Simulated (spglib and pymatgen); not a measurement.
LaFeSi2Rh in I-4m2

Space group I-4m2 (No. 119); a = 4.1150 Å, b = 4.1150 Å, c = 10.1288 Å, α = 90.00°, β = 90.00°, γ = 90.00°

```csv
atom,site,symmetry,x,y,z
La,2a,-4m2,0.0000,0.0000,0.0000
Fe,2d,-4m2,0.5000,0.0000,0.2500
Si,4e,2mm.,0.0000,0.0000,0.3653
Rh,2c,-4m2,0.0000,0.5000,0.2500
```

All Si atoms are moved by 0.15 Å along [110], the rest is kept.

What space group results, and how do the sites split?

Monoclinic, point group 2 (order 2, from 8), Pearson symbol mS10. Sites in one of the equivalent settings:

Space group C2 (No. 5); a = 5.8195 Å, b = 5.8195 Å, c = 5.8408 Å, α = 90.00°, β = 119.88°, γ = 90.00°

```
atom  site  symmetry       x       y       z
----  ----  --------  ------  ------  ------
La      2a         2  0.0000  0.0000  0.0000
Fe      2b         2  0.5000  0.2500  0.5000
Si      4c         1  0.1347  0.4742  0.2694
Rh      2b         2  0.5000  0.7500  0.5000
```

Coordinates from mp-1222890 of the Materials Project (computed, not measured). Worked out with spglib and pymatgen to 0.01 Å.
